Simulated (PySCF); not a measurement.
C4H5ClSi, SMILES C=CC#C[SiH2]Cl.

The structure is a stationary point at B3LYP-D3(BJ)/def2-SVP. This is a generated structure with no PubChem entry under its InChIKey; it may be hypothetical.

Two levels are set side by side: PBE/def2-TZVP (PySCF) and B3LYP/def2-TZVP (PySCF). Same geometry, gas phase. Differences are taken from unrounded values.

```tsv
quantity	B3LYP
orbital gap (eV)	5.41
highest occupied level (eV)	-7.19
lowest empty level (eV)	-1.78
dipole moment (D)	2.28
mean polarisability (bohr³)	90.1
```

**Question.** What does PBE give, and how far is it from B3LYP? (The exact figures need the calculation; the answer reports its results.)

**Answer.** 
| quantity | PBE | PBE minus B3LYP |
|---|---|---|
| orbital gap (eV) | 3.90 | -1.51 |
| highest occupied level (eV) | -6.39 | 0.80 |
| lowest empty level (eV) | -2.49 | -0.71 |
| dipole moment (D) | 2.22 | -0.06 |
| mean polarisability (bohr³) | 92.9 | 2.8 |

Without exact exchange PBE keeps part of each electron's self-repulsion, which lifts occupied levels and narrows the gap. Loosely held outer electrons make PBE densities more polarisable. Differences between two approximate levels are no errors against the true value.

Rough cost on one machine, each run with all the roots and properties that it gave: B3LYP against PBE within a factor of 2.
